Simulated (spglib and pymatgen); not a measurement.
Space group Pbam (No. 55); a = 12.567 Å, b = 14.195 Å, c = 4.275 Å, α = 90.00°, β = 90.00°, γ = 90.00°

```tsv
atom	site	symmetry	x	y	z
Sr	4g	..m	0.1209	0.2426	0.0000
Sr	4g	..m	0.3696	0.0680	0.0000
Sr	2a	..2/m	0.0000	0.0000	0.0000
Sn	4h	..m	0.2860	0.3959	0.5000
As	4h	..m	0.0783	0.3984	0.5000
As	4h	..m	0.1696	0.0773	0.5000
As	4g	..m	0.3679	0.3044	0.0000
```

All As atoms are moved by 0.15 Å along [100], the rest is kept.

Which space group has the crystal after this change?

Orthorhombic, point group mm2 (order 4, from 8), Pearson symbol oP26. (No energy is implied.) Sites in one of the equivalent settings:

Space group Pmc2₁ (No. 26); a = 4.2747 Å, b = 14.1953 Å, c = 12.5674 Å, α = β = γ = 90.00°

```
atom  site  symmetry       x       y       z
----  ----  --------  ------  ------  ------
Sr      2a       m..  0.0000  0.5074  0.1209
Sr      2a       m..  0.0000  0.0074  0.3791
Sr      2a       m..  0.0000  0.6820  0.3696
Sr      2a       m..  0.0000  0.1820  0.1304
Sr      2a       m..  0.0000  0.7500  0.0000
Sn      2b       m..  0.5000  0.3541  0.2860
Sn      2b       m..  0.5000  0.1459  0.7140
As      2b       m..  0.5000  0.3516  0.0902
As      2b       m..  0.5000  0.1484  0.9337
As      2b       m..  0.5000  0.6727  0.1816
As      2b       m..  0.5000  0.1727  0.3423
As      2a       m..  0.0000  0.4456  0.3798
As      2a       m..  0.0000  0.0545  0.6441
```

Structure: Materials Project mp-1194401, relaxed with DFT. Worked out with spglib and pymatgen to 0.01 Å.
